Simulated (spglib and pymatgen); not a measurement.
```cif
data_Ba4Gd8Se16
_chemical_formula_sum 'Ba4 Gd8 Se16'
_space_group_name_H-M_alt 'Pnma'
_space_group_IT_number 62
_space_group_name_Hall '-P 2ac 2n'
_cell_length_a 12.87323
_cell_length_b 4.25024
_cell_length_c 15.29582
_cell_angle_alpha 90.000
_cell_angle_beta 90.000
_cell_angle_gamma 90.000
loop_
_atom_site_label
_atom_site_type_symbol
_atom_site_symmetry_multiplicity
_atom_site_Wyckoff_symbol
_atom_site_fract_x
_atom_site_fract_y
_atom_site_fract_z
_atom_site_occupancy
Ba1 Ba 4 c 0.24217 0.75000 0.33712 1
Gd1 Gd 4 c 0.06723 0.75000 0.10907 1
Gd2 Gd 4 c 0.42087 0.25000 0.10088 1
Se1 Se 4 c 0.20755 0.25000 0.16654 1
Se2 Se 4 c 0.12643 0.25000 0.47566 1
Se3 Se 4 c 0.02278 0.25000 0.71705 1
Se4 Se 4 c 0.41717 0.25000 0.42241 1
```

Problem. With the formal charges Ba +2, Gd +3, Se -2, give the electrostatic site potentials and the Ewald energy per formula unit.

Solution. Ewald energy -154.52 eV per Ba(GdSe2)2 (-14909 kJ/mol). Potentials: Ba (4c) -15.70 V, Gd (4c at 0.067, 0.750, 0.109) -24.02 V, Gd (4c at 0.421, 0.250, 0.101) -23.82 V, Se (4c at 0.208, 0.250, 0.167) 16.76 V, Se (4c at 0.126, 0.250, 0.476) 17.21 V, Se (4c at 0.023, 0.250, 0.717) 16.39 V, Se (4c at 0.417, 0.250, 0.422) 16.70 V (zero of potential: the cell average). This is the point-charge term alone, without repulsion, polarisation or covalency.

Structure: Materials Project mp-1194410, relaxed with DFT. Worked out with spglib and pymatgen to 0.01 Å.
